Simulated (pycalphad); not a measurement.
All values are pycalphad results on the COST 507 light-alloy database (1999) (1 atm), not direct measurements. The database dates from 1999; later assessments differ in places, in temperatures and in the compounds included.

Molar enthalpy of Zn-76.09Sn (wt.%) in equilibrium (SER reference):

```
T (K)  H (kJ/mol)               phases
-----  ----------  -------------------
900         26.73               liquid
850         25.36               liquid
800         23.98               liquid
750         22.61               liquid
700         21.23               liquid
650         19.87               liquid
600         18.51               liquid
575         17.84               liquid
550         15.95    liquid + hcp (Zn)
500         12.55    liquid + hcp (Zn)
450          4.21  bct (Sn) + hcp (Zn)
425          3.50  bct (Sn) + hcp (Zn)
400          2.79  bct (Sn) + hcp (Zn)
350          1.40  bct (Sn) + hcp (Zn)
300          0.06  bct (Sn) + hcp (Zn)
```

Cooling from 575 K to 450 K, across the freezing range, releases 13.6 kJ/mol, or 137 J/g. The slope is 27 J/(mol K) in the liquid and 29 J/(mol K) just below the solidus, where it includes any heat of precipitation. Liquidus 571 K, solidus 472 K. Changes were sought between steps of 25 K, so a narrower field can be missed.
